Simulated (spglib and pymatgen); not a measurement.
```cif
data_Ce4Co4Fe4
_chemical_formula_sum 'Ce4 Fe4 Co4'
_space_group_name_H-M_alt 'Imma'
_space_group_IT_number 74
_space_group_name_Hall '-I 2b 2'
_cell_length_a 4.90886
_cell_length_b 5.20288
_cell_length_c 7.15254
_cell_angle_alpha 90.000
_cell_angle_beta 90.000
_cell_angle_gamma 90.000
loop_
_space_group_symop_operation_xyz
  'x, y, z'
  '-x, -y, -z'
  '-x, -y+1/2, z'
  'x, y+1/2, -z'
  'x, -y, -z'
  '-x, y, z'
  '-x, y+1/2, -z'
  'x, -y+1/2, z'
  'x+1/2, y+1/2, z+1/2'
  '-x+1/2, -y+1/2, -z+1/2'
  '-x+1/2, -y, z+1/2'
  'x+1/2, y, -z+1/2'
  'x+1/2, -y+1/2, -z+1/2'
  '-x+1/2, y+1/2, z+1/2'
  '-x+1/2, y, -z+1/2'
  'x+1/2, -y, z+1/2'
loop_
_atom_site_label
_atom_site_type_symbol
_atom_site_symmetry_multiplicity
_atom_site_Wyckoff_symbol
_atom_site_fract_x
_atom_site_fract_y
_atom_site_fract_z
_atom_site_occupancy
Ce1 Ce 4 e 0.00000 0.75000 0.12525 1
Fe1 Fe 4 c 0.25000 0.25000 0.25000 1
Co1 Co 4 b 0.00000 0.00000 0.50000 1
```

Which lines does a powder of this crystal give with neutron radiation (λ = 1.5401 Å)?

Simulated powder pattern, neutron, λ = 1.5401 Å (kinematic, ideal powder, no thermal factors, coherent scattering alone; the 30 strongest lines at most, above 1 %, up to 2θ = 90°):

```tsv
2θ (°)	I/Imax (%)	hkl
21.09	41	(011)
24.87	20	(002)
34.44	31	(020)
35.49	20	(112)
41.20	22	(121)
41.62	52	(013)
42.09	11	(103)
42.60	100	(211)
42.94	42	(022)
44.73	39	(202)
51.11	11	(220)
54.37	7.2	(031)
56.59	14	(213)
57.64	18	(222)
62.37	7.6	(132)
64.39	21	(204)
66.61	24	(033)
67.32	48	(231)
67.87	24	(015)
68.98	9.8	(321)
72.60	18	(040)
75.11	71	(224)
77.73	17	(400)
78.45	8.7	(233)
79.64	8.5	(215)
81.63	8.3	(411)
87.64	7.5	(143)
87.86	15	(420)
88.50	18	(035)
89.46	30	(242)
```

Structure: Materials Project mp-1226668, relaxed with DFT. Worked out with spglib and pymatgen to 0.01 Å.
